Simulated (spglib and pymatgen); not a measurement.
Tm$_{2}$SbTe in R-3m

Space group R-3m, hexagonal axes (No. 166); a = b = 4.3114 Å, c = 21.1346 Å, α = β = 90.00°, γ = 120.00°

```tsv
atom	site	symmetry	x	y	z
Tm	6c	3m	0.0000	0.0000	0.2544
Sb	3a	-3m	0.0000	0.0000	0.0000
Te	3b	-3m	0.0000	0.0000	0.5000
```

### Question
Expand the sites to the full conventional cell.

### Answer
12 atoms, in fractional coordinates:

```csv
atom,x,y,z
Tm,0.0000,0.0000,0.2544
Tm,0.0000,0.0000,0.7456
Tm,0.3333,0.6667,0.4123
Tm,0.3333,0.6667,0.9211
Tm,0.6667,0.3333,0.0789
Tm,0.6667,0.3333,0.5877
Sb,0.0000,0.0000,0.0000
Sb,0.3333,0.6667,0.6667
Sb,0.6667,0.3333,0.3333
Te,0.0000,0.0000,0.5000
Te,0.3333,0.6667,0.1667
Te,0.6667,0.3333,0.8333
```

Coordinates from mp-1216529 of the Materials Project (computed, not measured). Worked out with spglib and pymatgen to 0.01 Å.
